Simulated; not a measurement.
Caution, from a PySCF single point (PBE0-D3(BJ)/def2-TZVP) at this geometry: the restricted solution is unstable towards spin-unrestricted or complex orbitals, so a lower solution exists and this singlet may not be the ground state. This singlet is an excited state, 0.62 eV above the relaxed triplet at the level frozen-core CCSD(T)/cc-pVTZ // PBE0-D3(BJ)/def2-TZVP (unnamed code).

A geometry relaxed with PBE0-D3(BJ)/def2-TZVP (unnamed code), charge 0, multiplicity 1:

```xyz
5

C      1.0482    -0.0478    -0.0119
Al    -0.7951     0.0365     0.0076
H     -1.3873     1.4992     0.0711
Cl     2.6532    -0.1221    -0.0133
H     -1.5190    -1.3658    -0.0535
```

Problem. Write the SMILES of this molecule.

Solution. `[AlH2][C]Cl`
